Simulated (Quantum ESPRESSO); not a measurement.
KNa3H4, space group Pm-3m (No. 221):

```
CELL_PARAMETERS angstrom
      5.11864     0.00000     0.00000
      0.00000     5.11864     0.00000
      0.00000     0.00000     5.11864
ATOMIC_POSITIONS crystal
  K  0.50000 0.50000 0.50000
  Na 0.00000 0.00000 0.50000
  Na 0.50000 0.00000 0.00000
  Na 0.00000 0.50000 0.00000
  H  0.00000 0.00000 0.00000
  H  0.50000 0.50000 0.00000
  H  0.00000 0.50000 0.50000
  H  0.50000 0.00000 0.50000
```
The cell comes from the Materials Project (a computed structure). It is KNa3H4 in Pm-3m; whether this form has been observed was not checked. Stability against distortions was not tested.

| site | Wyckoff letter | site symmetry |
|---|---|---|
| K | b | m-3m |
| Na | d | 4/mmm |
| H1 | a | m-3m |
| H2 | c | 4/mmm |

Cores are frozen.

Question: Where does symmetry force the field gradient to vanish or to be axial, and what does PBE PAW (JTH datasets; density from pw.x of a modified build of Quantum ESPRESSO, gradients reconstructed from it by a script) give?

Answer: 
```csv
site,by symmetry,Vzz (a.u.),η_Q
K,vanishes (cubic site),0,–
Na,"axial, η = 0 (an axis of order 3 or more)",under 0.02,–
H1,vanishes (cubic site),0,–
H2,"axial, η = 0 (an axis of order 3 or more)",under 0.02,–
```
